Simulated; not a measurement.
# armchair SiC nanoribbon (N = 5, F edges): bands by functional and under strain, part 2 of 3

Aim: is the armchair SiC nanoribbon (N = 5, F edges) a metal or a semiconductor?

DFT PBE, plane waves, PAW; relaxation of a wire's period (the session's first sound run).

So far. Step 2 (Relaxation of atoms and period): The cell's length comes to 5.510 Å with spin left out.

### Step 3. The perfect wire

This step: DFT PBE, plane waves, PAW; channels and complex bands of a perfect wire.

At the relaxed period the Bloch states of the perfect wire are found at each energy: those that move forward count the open channels, and those that decay describe how a disturbance dies away inside the wire itself. An energy step of 0.035 eV is under the 0.039 eV that the program asks for its thermal average at 300 K.

Contents of input.yaml:

```yaml
crystal:
  lattice:
    - [16.111, 0.0, 0.0]
    - [0.0, 7.0, 0.0]
    - [0.0, 0.0, 5.5096412094]
  atoms:
    - { symbol: Si, position: [0.314329545, 0.5, 0.00534173] }
    - { symbol: Si, position: [0.49998719, 0.5, 0.997053904] }
    - { symbol: Si, position: [0.685644836, 0.5, 0.00534173] }
    - { symbol: C, position: [0.311601385, 0.5, 0.325119418] }
    - { symbol: C, position: [0.49998719, 0.5, 0.323788605] }
    - { symbol: C, position: [0.688372996, 0.5, 0.325119418] }
    - { symbol: F, position: [0.234048281, 0.5, 0.42946562] }
    - { symbol: F, position: [0.7659261, 0.5, 0.42946562] }
    - { symbol: Si, position: [0.405374555, 0.5, 0.497458512] }
    - { symbol: Si, position: [0.594599826, 0.5, 0.497458512] }
    - { symbol: C, position: [0.404946473, 0.5, 0.825111205] }
    - { symbol: C, position: [0.595027907, 0.5, 0.825111205] }
    - { symbol: F, position: [0.223785121, 0.5, 0.891160471] }
    - { symbol: F, position: [0.77618926, 0.5, 0.891160471] }
kpoints:
  mp_grid: { grid: [1, 1, 15] }
  band_path: { path: ["Γ", Z], npoints: 50 }
scf:
  occupations: { method: fermi_dirac, width: 0.05 }
hamiltonian:
  xc: pbe
output:
  transmission:
    e_range: [-2, 2]
    de: 0.035
    kmesh: [1, 1]
    reduced_basis: true
    leads: [[0, 0]]
  dos: { e_range: [-5, 4] }
  write_potential: true
  write_density: true
  volumetric_format: npy
  elf: true
```

Run with:

```bash
dft run input.yaml --threads 8 --pin off --max-ram 16384MiB --backend cpu --events-out ev --progress --plain --runs-dir out
```

Numbers of over 12 decimals in the logs are rounded to 6 here.

The log of the run:

```text
[...]
Crystal: 14 atoms, lattice volume = 621.361 Å³
Basis set: ecut = 420 eV, 12137 PW (Γ)
Bands: 48, of which v1, the nominal top of the filled ones, is band 34 counted from 1 (33 counted from 0)
Symmetry: 4 space group operations
[...]
k-points: 8 of 15 (time reversal used)
[...]
SCF iter   1: F=—  HF=-7661.672962 eV  |F-HF|=—  |Δ(HF+E_count)|=         —  Δρ=3.97e-3  dr2=1.17e-1  ethr=1.77e-3  ⟨swp⟩=8.9  Hψ=2189  notcnv=0  defer=7
[...]
SCF iter   9: F=-7661.661351 eV  HF=-7661.661351 eV  |F-HF|=3.98e-9  |Δ(HF+E_count)|=   5.28e-9  Δρ=1.09e-6  dr2=5.18e-9  ethr=1.47e-10  ⟨swp⟩=3.9  Hψ=804  notcnv=0
SCF 1 converged in 9 iterations: F = -7661.661351 eV  dr2 = 5.18e-9
[...]
NSCF: frozen V_eff on 51 k-points
transmission: 7 of 42 steps passed
transmission: 14 of 42 steps passed
[...]
transmission: 42 of 42 steps passed
WARN: The output density's exchange-correlation potential varies sharply where the density is thin. Do not read a vacuum level from v_tot or v_xc, or from such a field of the output density. On a cell that repeats whose density bears no net charge and no dipole along the vacuum's axis use v_es (v_loc + v_h of the components); under efield.dipole_correction with no amplitude use v_es + v_field, which holds any externa [...]
Second SCF, for the conductance: iteration 1, dr2 9.490e-9 eV
Second SCF, for the conductance: iteration 2, dr2 3.000e-9 eV
Second SCF, for the conductance: iteration 3, dr2 7.809e-10 eV
transmission: 7 of 42 steps passed
transmission: 14 of 42 steps passed
[...]
transmission: 42 of 42 steps passed
SCF converged after 9 iterations
Free energy (F): -7661.661351 eV
[...]
Internal energy: -7661.661351 eV  (E = F + TS)
E sigma→0 (E₀):  -7661.661351 eV
Fermi energy:    -1.172122 eV
[...]
--- Band table (eV; the first three rows and the last of 8) ---
  k-point 0: bands = [... 30 lower, -4.4681, -3.2686, -2.5448, -2.1304, -0.2290, 0.0189, 0.1908, 0.9660, ... 10 higher]
  k-point 1: bands = [... 30 lower, -4.4756, -3.3242, -2.5586, -2.1818, -0.1323, 0.0728, 0.2047, 0.9810, ... 10 higher]
  k-point 2: bands = [... 30 lower, -4.4235, -3.4839, -2.5807, -2.3197, 0.1273, 0.2185, 0.2498, 0.9807, ... 10 higher]
  k-point 7: bands = [... 30 lower, -4.5175, -4.1268, -3.1831, -2.5430, 0.5344, 0.8571, 0.8865, 1.2771, ... 10 higher]
--- Transmission ---
  basis      : 991 plane waves across, 7 finite elements along
  points     : 1, standing for a mesh of 1 x 1
  filling    : by a second SCF (3 iterations) under fermi_dirac of width 0.025852 eV on a mesh of 1 x 1 x 26, whose Fermi level is -1.175538 eV
  energies   : 115 from -2.000000 to 1.990000 eV about the Fermi level, 0.035000 eV apart; the leads are filled to 0.000000 eV, and channels, transmission and decay are at -0.005000 eV
  crystal 0  : C5F4Si5, at the sites [0, 0], period 5.5096 Å: whole cells are its period
    offset         : up to 0.0000 Å between an atom of the period and one for which it stands
    filled         : 0.4 meV over the level at which it is neutral
    channels       : 0.000000e0 a spin
    conductance    : 1.4760e-2 S/m² at 300 K; may be off by some 0.4 % by where its bands' edges are placed, 0.3 % from the distance to neutral
    slowest decay  : 0.1959 /Å at (0.0000, 0.0000)
```

Wall time 3.2 min (8 threads of AMD EPYC 9R14 (Zen 4), shared host); peak memory 2.4 GiB.

This step gave:

```
channels at the energy nearest the Fermi level, one spin        : 0
conductance of the lead as this run defines it                  : 2.15e-16 G₀
slowest decay in the lead at the energy nearest the Fermi level : 0.1959 Å⁻¹
band gap                                                        : 1.901 eV
```

Open channels of the lead, one spin against energy, zero at the Fermi level:

| energy (eV) | open channels of the lead, one spin |
| --- | --- |
| -2.000 | 1 |
| -1.895 | 1 |
| -1.790 | 1 |
| -1.685 | 1 |
| -1.615 | 1 |
| -1.510 | 1 |
| -1.405 | 3 |
| -1.300 | 1 |
| -1.195 | 1 |
| -1.090 | 1 |
| -0.985 | 1 |
| -0.915 | 0 |
| -0.810 | 0 |
| -0.705 | 0 |
| -0.600 | 0 |
| -0.495 | 0 |
| -0.390 | 0 |
| -0.285 | 0 |
| -0.215 | 0 |
| -0.110 | 0 |
| -0.005 | 0 |
| 0.100 | 0 |
| 0.205 | 0 |
| 0.310 | 0 |
| 0.415 | 0 |
| 0.485 | 0 |
| 0.590 | 0 |
| 0.695 | 0 |
| 0.800 | 0 |
| 0.905 | 0 |
| 1.010 | 1 |
| 1.115 | 1 |
| 1.185 | 1 |
| 1.290 | 2 |
| 1.395 | 3 |
| 1.500 | 3 |
| 1.605 | 3 |
| 1.710 | 4 |
| 1.815 | 4 |
| 1.885 | 4 |

The slowest values at each energy, most degenerate partners merged, listed up to 1.5 1/Å. The Im kz of the slowest decaying states by energy, zero at the Fermi level:

| energy (eV) | decay 1 (Å⁻¹) | decay 2 (Å⁻¹) | decay 3 (Å⁻¹) | decay 4 (Å⁻¹) |
| --- | --- | --- | --- | --- |
| -2.000 | 0.0982 | 0.359 | 0.365 | 0.443 |
| -1.790 | 0.188 | 0.374 | 0.375 | 0.446 |
| -1.615 | 0.270 | 0.382 | 0.383 | 0.456 |
| -1.405 | 0.388 | 0.393 | 0.459 | 0.635 |
| -1.195 | 0.161 | 0.344 | 0.392 | 0.400 |
| -0.985 | 0.191 | 0.394 | 0.405 | 0.429 |
| -0.810 | 0.120 | 0.203 | 0.395 | 0.407 |
| -0.600 | 0.176 | 0.209 | 0.395 | 0.409 |
| -0.390 | 0.207 | 0.209 | 0.392 | 0.409 |
| -0.215 | 0.205 | 0.222 | 0.389 | 0.407 |
| -0.005 | 0.196 | 0.231 | 0.384 | 0.404 |
| 0.205 | 0.181 | 0.231 | 0.377 | 0.398 |
| 0.415 | 0.160 | 0.223 | 0.368 | 0.391 |
| 0.590 | 0.135 | 0.209 | 0.360 | 0.384 |
| 0.800 | 0.0900 | 0.181 | 0.347 | 0.360 |
| 1.010 | 0.132 | 0.326 | 0.331 | 0.359 |
| 1.185 | 0.0309 | 0.285 | 0.316 | 0.327 |
| 1.395 | 0.262 | 0.293 | 0.323 | 0.338 |
| 1.605 | 0.156 | 0.265 | 0.295 | 0.388 |
| 1.815 | 0.227 | 0.254 | 0.343 | 0.363 |

The electronic bands at the labelled points (eV, zero at the Fermi level):

| point | band 31 | band 32 | band 33 | band 34 | band 35 | band 36 | band 37 | band 38 |
| --- | --- | --- | --- | --- | --- | --- | --- | --- |
| Γ | -3.30 | -2.10 | -1.37 | -0.96 | 0.94 | 1.19 | 1.36 | 2.14 |
| halfway | -3.19 | -2.75 | -1.49 | -1.41 | 1.59 | 1.77 | 1.86 | 2.13 |
| Z | -3.35 | -2.95 | -2.02 | -1.37 | 1.70 | 2.04 | 2.06 | 2.47 |

Valence density in the ca plane at fractional y = 0.500, with atoms of Si and C and F within 0.2 Å of it. It is the smooth field of the valence electrons, not physical close to the nuclei.

Values in e/Å³, 24 rows by 15 columns, each cell a mean:
```
 0  0  0  0  0  0  0  0  0  0  0  0  0  0  0
 0  0  0  0  0  0  0  0  0  0  0  0  0  0  0
 0  0  0  0  0  0  0  0  0  0  0  0  0  0  0
 0  0  0  0  0  0  0  0  0  0  0  0  0  0  0
 1  0  0  0  0  1  2  1  0  0  0  0  2  4  3
 1  0  0  0  1  4 10  7  1  0  0  1  4  9  6
 0  0  0  1  1  2  2  1  0  0  0  0  1  1  1
 0  0  1  1  2  2  1  1  0  0  0  0  0  0  0
 0  0  0  0  1  1  1  1  0  0  0  1  1  1  1
 0  0  0  0  0  0  0  0  0  1  1  2  2  2  1
 0  0  0  0  1  1  1  0  0  0  1  1  1  1  1
 0  0  1  1  2  2  1  1  0  0  0  0  0  0  0
 0  0  1  1  1  2  1  1  0  0  0  0  0  1  0
 0  0  0  0  0  1  1  0  0  0  1  1  1  1  1
 0  0  0  0  0  0  0  0  0  1  1  1  2  2  1
 0  0  0  1  1  1  1  1  0  0  0  0  1  1  1
 0  0  1  1  2  2  1  1  0  0  0  0  0  0  0
 1  0  0  0  1  2  4  3  1  0  0  0  1  2  2
 1  0  0  0  1  4  9  6  1  0  0  1  5 10  7
 0  0  0  0  0  0  1  0  0  0  0  0  1  2  1
 0  0  0  0  0  0  0  0  0  0  0  0  0  0  0
 0  0  0  0  0  0  0  0  0  0  0  0  0  0  0
 0  0  0  0  0  0  0  0  0  0  0  0  0  0  0
 0  0  0  0  0  0  0  0  0  0  0  0  0  0  0
```
Columns run along c (5.5 Å), rows up along a (16.1 Å). Atoms in or near the plane, at fractional coordinates: Si at (0.01, 0.31), Si at (0.00, 0.50), Si at (0.01, 0.69), C at (0.33, 0.31), C at (0.32, 0.50), C at (0.33, 0.69), F at (0.43, 0.23), F at (0.43, 0.77), Si at (0.50, 0.41), Si at (0.50, 0.59), C at (0.83, 0.40), C at (0.83, 0.60), F at (0.89, 0.22), F at (0.89, 0.78).

Electrostatic potential energy in the ca plane at fractional y = 0.500, with atoms of Si and C and F within 0.2 Å of it. With pseudopotentials it is smooth inside the atoms' cores, unlike the true potential.

Ten even steps from '_' (-65 eV) to '@' (4 eV), each cell a mean:
```
@@@@@@@@@@@@@@@@@@@@@@@@@@@@@@
@@@@@@@@@@@@@@@@@@@@@@@@@@@@@@
@@@@@@@@@@@@@@@@@@@@@@@@@@@@@@
@@@@@@@@@@@@@@@@@@@@@@@@@@@@@@
@@@@@@@@@@%%####@@@@@@@@##++**
##@@@@@@%%==::--##@@@@%%==::--
--++####++--==##@@@@@@@@%%**==
__..**++..__==%%@@@@@@@@%%==__
++**%%%%##****++++##%%%%****++
%%@@@@@@%%**::____==##--__..##
**##%%%%%%##++--==##%%##++****
__--****::..++%%%%@@@@@@%%==..
::==####==--**##%%%%@@@@%%++::
%%%%@@@@%%##==..::**##++--==##
%%%%@@@@%%**--__..++##==..::##
--==####++++**####%%@@%%##**==
__::**++..__==%%@@@@@@@@%%++__
++**%%%%##==--++%%@@@@@@##++==
##@@@@@@@@++::--%%@@@@%%==::--
@@@@@@@@@@@@%%@@@@@@@@@@%%##%%
@@@@@@@@@@@@@@@@@@@@@@@@@@@@@@
@@@@@@@@@@@@@@@@@@@@@@@@@@@@@@
@@@@@@@@@@@@@@@@@@@@@@@@@@@@@@
@@@@@@@@@@@@@@@@@@@@@@@@@@@@@@
```
Columns run along c (5.5 Å; values clipped at the 3rd and 97th percentile), rows up along a (16.1 Å). Atoms in or near the plane, at fractional coordinates: Si at (0.01, 0.31), Si at (0.00, 0.50), Si at (0.01, 0.69), C at (0.33, 0.31), C at (0.32, 0.50), C at (0.33, 0.69), F at (0.43, 0.23), F at (0.43, 0.77), Si at (0.50, 0.41), Si at (0.50, 0.59), C at (0.83, 0.40), C at (0.83, 0.60), F at (0.89, 0.22), F at (0.89, 0.78).

ELF in the ca plane at fractional y = 0.500, with atoms of Si and C and F within 0.2 Å of it. It is the smooth field of the valence electrons, not physical close to the nuclei.

Values, 24 rows by 15 columns, each cell a mean:
```
0.00 0.00 0.00 0.00 0.00 0.00 0.00 0.00 0.00 0.00 0.00 0.00 0.00 0.00 0.00
0.00 0.00 0.00 0.00 0.00 0.00 0.00 0.00 0.00 0.00 0.00 0.00 0.00 0.00 0.00
0.02 0.01 0.00 0.00 0.01 0.01 0.01 0.01 0.00 0.00 0.00 0.01 0.03 0.04 0.04
0.27 0.08 0.01 0.02 0.12 0.22 0.21 0.15 0.06 0.01 0.02 0.15 0.32 0.40 0.39
0.69 0.29 0.03 0.10 0.51 0.74 0.74 0.66 0.48 0.10 0.09 0.55 0.77 0.78 0.79
0.71 0.29 0.07 0.13 0.52 0.75 0.59 0.75 0.80 0.28 0.11 0.62 0.78 0.62 0.71
0.34 0.29 0.61 0.61 0.45 0.56 0.64 0.54 0.38 0.11 0.04 0.23 0.48 0.60 0.56
0.27 0.45 0.87 0.84 0.39 0.29 0.66 0.60 0.26 0.08 0.11 0.25 0.44 0.43 0.28
0.49 0.24 0.38 0.42 0.52 0.78 0.88 0.72 0.35 0.44 0.63 0.68 0.75 0.87 0.84
0.58 0.20 0.06 0.09 0.24 0.38 0.30 0.30 0.27 0.75 0.89 0.64 0.21 0.46 0.75
0.57 0.29 0.37 0.50 0.66 0.81 0.81 0.59 0.30 0.52 0.70 0.69 0.70 0.84 0.86
0.26 0.46 0.85 0.81 0.45 0.39 0.72 0.73 0.38 0.13 0.13 0.26 0.47 0.50 0.38
0.30 0.41 0.76 0.77 0.58 0.61 0.81 0.77 0.40 0.20 0.26 0.41 0.62 0.69 0.56
0.61 0.25 0.21 0.33 0.53 0.69 0.64 0.44 0.26 0.64 0.82 0.70 0.53 0.72 0.83
0.60 0.21 0.08 0.11 0.27 0.46 0.44 0.37 0.26 0.70 0.86 0.66 0.34 0.56 0.78
0.36 0.28 0.57 0.60 0.54 0.75 0.91 0.82 0.40 0.31 0.45 0.60 0.78 0.86 0.72
0.26 0.45 0.88 0.85 0.38 0.21 0.55 0.45 0.17 0.04 0.05 0.15 0.30 0.31 0.22
0.49 0.25 0.40 0.41 0.44 0.67 0.66 0.67 0.58 0.18 0.06 0.36 0.63 0.71 0.70
0.74 0.32 0.04 0.12 0.58 0.79 0.66 0.76 0.77 0.25 0.12 0.66 0.80 0.62 0.72
0.59 0.24 0.02 0.07 0.40 0.61 0.62 0.52 0.31 0.05 0.07 0.43 0.69 0.75 0.74
0.15 0.04 0.00 0.01 0.06 0.11 0.10 0.06 0.02 0.00 0.01 0.08 0.18 0.24 0.23
0.01 0.00 0.00 0.00 0.00 0.00 0.00 0.00 0.00 0.00 0.00 0.00 0.01 0.02 0.02
0.00 0.00 0.00 0.00 0.00 0.00 0.00 0.00 0.00 0.00 0.00 0.00 0.00 0.00 0.00
0.00 0.00 0.00 0.00 0.00 0.00 0.00 0.00 0.00 0.00 0.00 0.00 0.00 0.00 0.00
```
Columns run along c (5.5 Å), rows up along a (16.1 Å). Atoms in or near the plane, at fractional coordinates: Si at (0.01, 0.31), Si at (0.00, 0.50), Si at (0.01, 0.69), C at (0.33, 0.31), C at (0.32, 0.50), C at (0.33, 0.69), F at (0.43, 0.23), F at (0.43, 0.77), Si at (0.50, 0.41), Si at (0.50, 0.59), C at (0.83, 0.40), C at (0.83, 0.60), F at (0.89, 0.22), F at (0.89, 0.78).

By hand: a barrier of this wire, of length L, would pass T ∝ exp(−2κL) at this energy; with κ = 0.196 Å⁻¹ one decade takes ln 10 / (2κ) = 5.88 Å.

At the computed energy nearest the Fermi level there are 0 channels a spin, and the thermal average gives 2.1e-16 G₀; the gap is 1.90 eV.

### Step 4. Levels at the same atoms, level LDA, cutoff 420 eV

This step: DFT LDA, plane waves, PAW; bands of a perfect wire at the PBE geometry.

The atoms stay at the PBE geometry and the functional changes. At fixed atoms LDA and the gradient-corrected functionals usually give like bands; this run checks that. Against the first PBE run of this kind, the mesh along the wire has 11 points against 15.

Edit input.yaml of step 3 so:

```diff
@@ -21,3 +21,3 @@
 kpoints:
-  mp_grid: { grid: [1, 1, 15] }
+  mp_grid: { grid: [1, 1, 11] }
   band_path: { path: ["Γ", Z], npoints: 50 }
@@ -26,14 +26,2 @@
 hamiltonian:
-  xc: pbe
-output:
-  transmission:
-    e_range: [-2, 2]
-    de: 0.035
-    kmesh: [1, 1]
-    reduced_basis: true
-    leads: [[0, 0]]
-  dos: { e_range: [-5, 4] }
-  write_potential: true
-  write_density: true
-  volumetric_format: npy
-  elf: true
+  xc: lda
```

The log of the run:

```text
[...]
Crystal: 14 atoms, lattice volume = 621.361 Å³
Basis set: ecut = 420 eV, 12137 PW (Γ)
Bands: 48, of which v1, the nominal top of the filled ones, is band 34 counted from 1 (33 counted from 0)
Symmetry: 4 space group operations
[...]
k-points: 6 of 11 (time reversal used)
[...]
SCF iter   1: F=—  HF=-7426.473239 eV  |F-HF|=—  |Δ(HF+E_count)|=         —  Δρ=5.25e-3  dr2=1.52e-1  ethr=1.77e-3  ⟨swp⟩=9.2  Hψ=1631  notcnv=0  defer=4
[...]
SCF iter   9: F=-7426.446914 eV  HF=-7426.446914 eV  |F-HF|=1.57e-9  |Δ(HF+E_count)|=   3.15e-8  Δρ=1.13e-6  dr2=9.17e-9  ethr=1.47e-10  ⟨swp⟩=3.8  Hψ=625  notcnv=0
SCF 1 converged in 9 iterations: F = -7426.446914 eV  dr2 = 9.17e-9
[...]
SCF converged after 9 iterations
Free energy (F): -7426.446914 eV
[...]
Internal energy: -7426.446914 eV  (E = F + TS)
E sigma→0 (E₀):  -7426.446914 eV
Fermi energy:    -1.436459 eV
[...]
--- Band table (eV; the first three rows and the last of 6) ---
  k-point 0: bands = [... 30 lower, -4.7173, -3.5025, -2.7874, -2.3663, -0.5169, -0.2574, -0.0415, 0.6809, ... 10 higher]
  k-point 1: bands = [... 30 lower, -4.7069, -3.6071, -2.8102, -2.4608, -0.3396, -0.1595, -0.0206, 0.7141, ... 10 higher]
  k-point 2: bands = [... 30 lower, -4.6333, -3.8899, -2.8303, -2.6937, 0.0551, 0.0855, 0.0974, 0.7054, ... 10 higher]
  k-point 5: bands = [... 30 lower, -4.7554, -4.3725, -3.4172, -2.7824, 0.2410, 0.5594, 0.5692, 0.9703, ... 10 higher]
```

Wall time 7.8 s (8 threads); peak memory 2.1 GiB.

This step gave:

- band gap: 1.849 eV

Electronic bands along the path, in eV, zero at the Fermi level:

| point | band 31 | band 32 | band 33 | band 34 | band 35 | band 36 | band 37 | band 38 |
| --- | --- | --- | --- | --- | --- | --- | --- | --- |
| Γ | -3.28 | -2.07 | -1.35 | -0.93 | 0.92 | 1.18 | 1.39 | 2.12 |
| halfway | -3.17 | -2.73 | -1.47 | -1.39 | 1.60 | 1.75 | 1.84 | 2.12 |
| Z | -3.34 | -2.92 | -2.01 | -1.34 | 1.67 | 2.00 | 2.01 | 2.45 |

The gap is 1.85 eV, against 1.90 eV under PBE at the relaxed period.

### Step 5. Levels at the same atoms, level PBEsol, cutoff 420 eV

This step: DFT PBEsol, plane waves, PAW; bands of a perfect wire at the PBE geometry.

The atoms stay at the PBE geometry and the functional changes. At fixed atoms LDA and the gradient-corrected functionals usually give like bands; this run checks that. Against the first PBE run of this kind, the mesh along the wire has 11 points against 15.

Edit input.yaml of step 4 so:

```diff
@@ -26,2 +26,2 @@
 hamiltonian:
-  xc: lda
+  xc: pbesol
```

The log of the run:

```text
[...]
Crystal: 14 atoms, lattice volume = 621.361 Å³
Basis set: ecut = 420 eV, 12137 PW (Γ)
Bands: 48, of which v1, the nominal top of the filled ones, is band 34 counted from 1 (33 counted from 0)
Symmetry: 4 space group operations
[...]
k-points: 6 of 11 (time reversal used)
[...]
--- Band table (eV; the first three rows and the last of 6) ---
  k-point 0: bands = [... 30 lower, -4.4902, -3.3083, -2.5806, -2.1630, -0.2938, -0.0341, 0.1945, 0.9091, ... 10 higher]
  k-point 1: bands = [... 30 lower, -4.4789, -3.4126, -2.6033, -2.2575, -0.1163, 0.0645, 0.2158, 0.9423, ... 10 higher]
  k-point 2: bands = [... 30 lower, -4.4063, -3.6947, -2.6238, -2.4906, 0.2928, 0.3119, 0.3221, 0.9438, ... 10 higher]
  k-point 5: bands = [... 30 lower, -4.5332, -4.1785, -3.2132, -2.5775, 0.4788, 0.7982, 0.8012, 1.2044, ... 10 higher]
[key lines of the parts left out:]
SCF converged after 9 iterations
Free energy (F): -7536.670402 eV
Fermi energy:    -1.223281 eV
```

The job ended after 7.7 s (8 threads; peak memory 2.1 GiB; 58 s of CPU time).

Electronic bands along the path, in eV, zero at the Fermi level:

| point | band 31 | band 32 | band 33 | band 34 | band 35 | band 36 | band 37 | band 38 |
| --- | --- | --- | --- | --- | --- | --- | --- | --- |
| Γ | -3.27 | -2.08 | -1.36 | -0.94 | 0.93 | 1.19 | 1.42 | 2.13 |
| halfway | -3.16 | -2.75 | -1.48 | -1.40 | 1.62 | 1.77 | 1.86 | 2.15 |
| Z | -3.33 | -2.94 | -2.02 | -1.35 | 1.69 | 2.02 | 2.04 | 2.47 |

The gap is 1.87 eV, against 1.90 eV under PBE at the relaxed period.

### Step 6. Levels at the same atoms, level r2SCAN, cutoff 500 eV

This step: DFT r2SCAN, plane waves, PAW; bands of a perfect wire at the PBE geometry.

The atoms stay at the PBE geometry and the functional changes. r2SCAN also reads the kinetic-energy density; it often gives larger moments and wider gaps than PBE, at a higher cost. Against the first PBE run of this kind, the cutoff is 500 eV against 420 and the mesh along the wire has 11 points against 15.

Edit input.yaml of step 5 so:

```diff
@@ -26,2 +26,2 @@
 hamiltonian:
-  xc: pbesol
+  xc: r2scan
```

The log of the run:

```text
[...]
Crystal: 14 atoms, lattice volume = 621.361 Å³
Basis set: ecut = 500 eV, 15771 PW (Γ), exchange–correlation on 480×216×180 points (64 copies of the dense FFT grid, shifted against one another)
Bands: 48, of which v1, the nominal top of the filled ones, is band 34 counted from 1 (33 counted from 0)
Symmetry: 4 space group operations
[...]
k-points: 6 of 11 (time reversal used)
[...]
--- Band table (eV; the first three rows and the last of 6) ---
  k-point 0: bands = [... 30 lower, -4.7605, -3.5102, -2.7440, -2.3117, -0.1675, 0.1010, 0.4400, 1.2376, ... 10 higher]
  k-point 1: bands = [... 30 lower, -4.7639, -3.6161, -2.7676, -2.4084, 0.0161, 0.2035, 0.4680, 1.2683, ... 10 higher]
  k-point 2: bands = [... 30 lower, -4.6912, -3.9053, -2.7907, -2.6491, 0.4636, 0.4740, 0.5611, 1.1486, ... 10 higher]
  k-point 5: bands = [... 30 lower, -4.8209, -4.4185, -3.4088, -2.7487, 0.6541, 1.1416, 1.1426, 1.4175, ... 10 higher]
[key lines of the parts left out:]
SCF converged after 9 iterations
Free energy (F): -7687.320717 eV
Fermi energy:    -1.234545 eV
```

Run time: 14 s. Hardware: 8 threads; peak memory 3.4 GiB; 1.8 min of CPU time.

The electronic bands at the labelled points (eV, zero at the Fermi level):

| point | band 31 | band 32 | band 33 | band 34 | band 35 | band 36 | band 37 | band 38 |
| --- | --- | --- | --- | --- | --- | --- | --- | --- |
| Γ | -3.53 | -2.28 | -1.51 | -1.08 | 1.07 | 1.34 | 1.67 | 2.47 |
| halfway | -3.43 | -2.96 | -1.64 | -1.55 | 1.92 | 1.95 | 2.04 | 2.38 |
| Z | -3.60 | -3.17 | -2.20 | -1.51 | 1.88 | 2.37 | 2.40 | 2.70 |

The gap is 2.14 eV, against 1.90 eV under PBE at the relaxed period.

### Step 7. Side by side

Times are for 8 threads of AMD EPYC 9R14 (Zen 4), shared host. The runs compared:

| no. | level | band gap (eV) | time | memory (GiB) |
| --- | --- | --- | --- | --- |
| 1 | LDA | 1.849 | 7.8 s | 2.1 |
| 2 | PBEsol | 1.869 | 7.7 s | 2.1 |
| 3 | r2SCAN | 2.144 | 14 s | 3.4 |

(Continued in part 3 of 3.)

[Logs are printed without paths, hosts, clocks, repeated set-up lines and the standing remarks that a program may print on its own settings, such as how far it seeks lower states.]

[Hosts, paths, dates, database ids (printed as entryN), source tags and the programs' standing remarks are cut or masked in the printed files.]
